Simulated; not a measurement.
All values below come from PBE0-D4/def2-SVP. No frequencies were computed at this level.

Input for the program:
```yaml
crystal:
  periodic: [false, false, false]
  atoms:
    - { symbol: O, position_ang: [2.408859, -0.162374, -0.677374] }
    - { symbol: C, position_ang: [1.118738, -0.113443, -0.304692] }
    - { symbol: C, position_ang: [0.413556, 1.087893, -0.406644] }
    - { symbol: C, position_ang: [-0.908044, 1.09182, -0.012849] }
    - { symbol: C, position_ang: [-1.480045, -0.082897, 0.463721] }
    - { symbol: C, position_ang: [-0.690368, -1.214807, 0.522362] }
    - { symbol: N, position_ang: [0.580727, -1.234868, 0.147856] }
    - { symbol: H, position_ang: [2.725445, -1.066154, -0.536765] }
    - { symbol: H, position_ang: [0.909843, 1.96662, -0.783573] }
    - { symbol: H, position_ang: [-1.490925, 1.999157, -0.074829] }
    - { symbol: H, position_ang: [-2.510469, -0.112599, 0.779285] }
    - { symbol: H, position_ang: [-1.077316, -2.158348, 0.883499] }
basis:
  gaussian: { orbitals: def2-svp }
hamiltonian:
  xc: pbe0
  dispersion: d4
relax:
  max_steps: 150
```

Output:

```
Functional definition: PBE0
1417 factors; integrals over basis functions are off by at most 3.2e-4 eV
mean field evaluation 1: about -8780.6715 eV, gradient 5.2e1 eV
mean field evaluation 2: about -8780.4943 eV, gradient 5.5e1 eV
mean field evaluation 4: about -8786.9634 eV, gradient 2.9e0 eV
mean field evaluation 8: about -8787.0521 eV, gradient 6.4e-2 eV
mean field evaluation 16: about -8787.0521 eV, gradient 3.3e-5 eV
mean field -8787.05208821 eV, -322.9182081637 hartree, gradient 3.3e-5 eV, S^2 0.000000; 0 other end points of the search recorded, 0 dependent functions left out
reference -8787.05211242 eV, -322.9182090536 hartree; 25, 25 occupied and 98, 98 virtual orbitals, 1417 factors
relax step   1: F+E_penalty+E_count = -8787.30664809 eV  Δ(F+E_penalty+E_count) = +0.000e0 eV  max|allowed force component| = 5.103e-1 eV/Å  Δτ_max = 0.0000 Å  (29 SCF iters, accepted)
these checks for a lower state are left out or cut short: starts, cluster_reference, orbital_swaps, neighbouring_geometries, increment
1417 factors; integrals over basis functions are off by at most 3.2e-4 eV
mean field -8787.07820200 eV, -322.9191678279 hartree, gradient 1.1e-5 eV, S^2 0.000000; 0 other end points of the search recorded, 0 dependent functions left out
reference -8787.07822637 eV, -322.9191687235 hartree; 25, 25 occupied and 98, 98 virtual orbitals, 1417 factors
relax step   2: F+E_penalty+E_count = -8787.33231810 eV  Δ(F+E_penalty+E_count) = -2.567e-2 eV  max|allowed force component| = 2.349e-1 eV/Å  Δτ_max = 0.0166 Å  (33 SCF iters, accepted)
these checks for a lower state are left out or cut short: starts, cluster_reference, orbital_swaps, neighbouring_geometries, increment
1417 factors; integrals over basis functions are off by at most 3.2e-4 eV
mean field -8787.08116829 eV, -322.9192768371 hartree, gradient 2.5e-5 eV, S^2 0.000000; 0 other end points of the search recorded, 0 dependent functions left out
reference -8787.08119271 eV, -322.9192777347 hartree; 25, 25 occupied and 98, 98 virtual orbitals, 1417 factors
relax step   3: F+E_penalty+E_count = -8787.33516640 eV  Δ(F+E_penalty+E_count) = -2.848e-3 eV  max|allowed force component| = 3.442e-2 eV/Å  Δτ_max = 0.0089 Å  (27 SCF iters, accepted)
these checks for a lower state are left out or cut short: starts, cluster_reference, orbital_swaps, neighbouring_geometries, increment
1417 factors; integrals over basis functions are off by at most 3.2e-4 eV
mean field evaluation 32: about -8787.0811 eV, gradient 2.7e-1 eV
mean field -8787.08125706 eV, -322.9192800993 hartree, gradient 1.5e-5 eV, S^2 0.000000; 0 other end points of the search recorded, 0 dependent functions left out
reference -8787.08128148 eV, -322.9192809967 hartree; 25, 25 occupied and 98, 98 virtual orbitals, 1417 factors
relax step   4: F+E_penalty+E_count = -8787.33527411 eV  Δ(F+E_penalty+E_count) = -1.077e-4 eV  max|allowed force component| = 4.157e-2 eV/Å  Δτ_max = 0.0057 Å  (25 SCF iters, accepted)
these checks for a lower state are left out or cut short: starts, cluster_reference, orbital_swaps, neighbouring_geometries, increment
1417 factors; integrals over basis functions are off by at most 3.2e-4 eV
mean field -8787.08131312 eV, -322.9192821594 hartree, gradient 7.9e-5 eV, S^2 0.000000; 0 other end points of the search recorded, 0 dependent functions left out
reference -8787.08133754 eV, -322.9192830568 hartree; 25, 25 occupied and 98, 98 virtual orbitals, 1417 factors
relax step   5: F+E_penalty+E_count = -8787.33534396 eV  Δ(F+E_penalty+E_count) = -6.985e-5 eV  max|allowed force component| = 1.421e-2 eV/Å  Δτ_max = 0.0025 Å  (22 SCF iters, accepted)
these checks for a lower state are left out or cut short: starts, cluster_reference, orbital_swaps, neighbouring_geometries, increment
1417 factors; integrals over basis functions are off by at most 3.2e-4 eV
mean field -8787.08132253 eV, -322.9192825052 hartree, gradient 2.9e-5 eV, S^2 0.000000; 0 other end points of the search recorded, 0 dependent functions left out
reference -8787.08134695 eV, -322.9192834026 hartree; 25, 25 occupied and 98, 98 virtual orbitals, 1417 factors
relax step   6: F+E_penalty+E_count = -8787.33534966 eV  Δ(F+E_penalty+E_count) = -5.700e-6 eV  max|allowed force component| = 3.304e-3 eV/Å  Δτ_max = 0.0003 Å  (22 SCF iters, accepted)
1417 factors; integrals over basis functions are off by at most 3.2e-4 eV
mean field -8787.08132253 eV, -322.9192825052 hartree, gradient 2.9e-5 eV, S^2 0.000000; 1 other end points of the search recorded, 0 dependent functions left out
reference -8787.08134695 eV, -322.9192834026 hartree; 25, 25 occupied and 98, 98 virtual orbitals, 1417 factors
Total energy: -8787.33537408 eV, -322.9286187277 hartree
Atom 0 at     2.412108    -0.153421    -0.680674 Å, force     0.002009     0.000637    -0.000810 eV/Å
Atom 1 at     1.128850    -0.116497    -0.306923 Å, force    -0.003304     0.002094     0.000459 eV/Å
Atom 2 at     0.422605     1.092002    -0.410417 Å, force     0.001386    -0.001338     0.000036 eV/Å
Atom 3 at    -0.904860     1.092228    -0.013875 Å, force    -0.001325    -0.000542     0.000135 eV/Å
Atom 4 at    -1.483361    -0.087393     0.465879 Å, force     0.000113     0.001398    -0.000240 eV/Å
Atom 5 at    -0.684589    -1.223031     0.522782 Å, force    -0.000583     0.000369     0.000019 eV/Å
Atom 6 at     0.593776    -1.239332     0.145118 Å, force     0.001391    -0.002118     0.000228 eV/Å
Atom 7 at     2.702401    -1.065115    -0.530150 Å, force    -0.000224    -0.000187     0.000111 eV/Å
Atom 8 at     0.922816     1.983003    -0.791734 Å, force     0.000557     0.000020    -0.000108 eV/Å
Atom 9 at    -1.492572     2.011571    -0.077550 Å, force     0.000116    -0.000008     0.000028 eV/Å
Atom 10 at    -2.525686    -0.122455     0.786358 Å, force    -0.000018    -0.000583     0.000238 eV/Å
Atom 11 at    -1.091488    -2.171559     0.891184 Å, force    -0.000118     0.000259    -0.000094 eV/Å
Dipole moment:    -0.196903     0.077892     0.038547 e Å
```

Cost: around 29 core-seconds (rough).
